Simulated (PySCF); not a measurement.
Gas-phase reaction: 3 NH + c-Si₃H₆ + 3 H₂ ⇌ 3 H₃SiNH₂

Computed with PySCF and rigid-rotor harmonic-oscillator thermochemistry at 1 bar. † marks an energy on the PBE0/def2-TZVP geometry and frequencies; other levels use their own. MP2 freezes the core. Open shells (unrestricted): NH (multiplicity 3); the rest are closed-shell singlets. B3LYP is the form with VWN-RPA correlation. c-Si₃H₆, H₃SiNH₂: computed as isolated molecules; such fragments, hydroxides, amides, oligomers or adducts are transient or little studied in the gas. MP2 isn't extrapolated to the basis-set limit.

```
level             ΔH°(298 K), kJ
----------------  --------------
B3LYP/def2-TZVP†               ?
BLYP/def2-TZVP†                ?
MP2/def2-TZVPP†            -1529
PBE/def2-SVP               -1457
PBE0/def2-TZVP             -1432
```

Task: Some entries are withheld; supply them.

Result: 
- B3LYP/def2-TZVP†, ΔH°(298 K), kJ: -1437
- BLYP/def2-TZVP†, ΔH°(298 K), kJ: -1416
